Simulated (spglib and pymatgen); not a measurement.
Simulated powder pattern, Cu Kα1, λ = 1.54056 Å (kinematic, ideal powder, no thermal factors, no anomalous dispersion; the 14 strongest lines at most, above 1 %, up to 2θ = 90°):

| 2θ (°) | I/Imax (%) |
|---|---|
| 12.91 | 21 |
| 17.06 | 91 |
| 17.74 | 100 |
| 18.94 | 65 |
| 22.01 | 26 |
| 22.32 | 27 |
| 25.87 | 50 |
| 26.00 | 28 |
| 27.80 | 44 |
| 29.43 | 33 |
| 32.80 | 30 |
| 45.78 | 39 |
| 50.20 | 39 |
| 54.41 | 23 |

Task: Pick the candidate that matches the pattern.
(A) LiSbS, Pca2₁ (No. 29), a = 6.2394 Å, b = 7.2987 Å, c = 6.2203 Å, α = β = γ = 90.00°
(B) Li3SbS4, Pmn2₁ (No. 31), a = 7.9603 Å, b = 6.8495 Å, c = 6.4136 Å, α = β = γ = 90.00°
(C) SbSI, Pnma (No. 62), a = 8.8445 Å, b = 4.1020 Å, c = 10.5093 Å, α = β = γ = 90.00°
(D) SbRuS, P2₁/c (No. 14), a = 6.2549 Å, b = 6.1874 Å, c = 6.2674 Å, α = γ = 90.00°, β = 111.66°

Result: B, Li3SbS4, Pmn2₁ (No. 31), a = 7.9603 Å, b = 6.8495 Å, c = 6.4136 Å, α = β = γ = 90.00°

Other candidates: SbRuS, DFT-relaxed, Materials Project mp-1103434; SbSI, DFT-relaxed, Materials Project mp-23041; LiSbS, DFT-relaxed, Materials Project mp-1176579.

Structure: Materials Project mp-756316, relaxed with DFT. By spglib and pymatgen, symprec 0.01 Å.
